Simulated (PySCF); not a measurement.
Gas-phase reaction: GeH₃F + Ge₂H₆ = HF + Ge₃H₈

Computed with PySCF and rigid-rotor harmonic-oscillator thermochemistry at 1 bar. † marks an energy on the PBE0/def2-TZVP geometry and frequencies. CCSD(T) freezes the core. All species are closed-shell singlets. B3LYP is the form with VWN-RPA correlation. Ge: all electrons, no relativistic terms. CCSD(T) isn't extrapolated to the basis-set limit. The harmonic model lacks anharmonicity and excited electronic states, which grow with temperature; levels with a mode under 35 cm⁻¹ are left out. Internal rotation in Ge₂H₆, Ge₃H₈ is treated as a harmonic vibration of one conformer, which makes the entropy rough.

ΔH° and ΔS° at 298 K: B3LYP/def2-TZVP† 40 kJ, 8 J/K; CCSD(T)/def2-SVP† 36 kJ, 8 J/K; HF/def2-TZVP† 58 kJ, 8 J/K; M06-2X/def2-TZVP† 45 kJ, 8 J/K.

**Question.** With the heat capacities included, give log10 K (1 bar) at 500, 600, 1200, 1600, 1800 K from B3LYP/def2-TZVP†, CCSD(T)/def2-SVP†, HF/def2-TZVP†, M06-2X/def2-TZVP†.

**Answer.** 
| T (K) | B3LYP/def2-TZVP† | CCSD(T)/def2-SVP† | HF/def2-TZVP† | M06-2X/def2-TZVP† |
|---|---|---|---|---|
| 500 | -3.6 | -3.3 | -5.5 | -4.1 |
| 600 | -2.8 | -2.6 | -4.4 | -3.3 |
| 1200 | -0.9 | -0.7 | -1.7 | -1.1 |
| 1600 | -0.4 | -0.3 | -1.0 | -0.5 |
| 1800 | -0.2 | -0.1 | -0.7 | -0.4 |
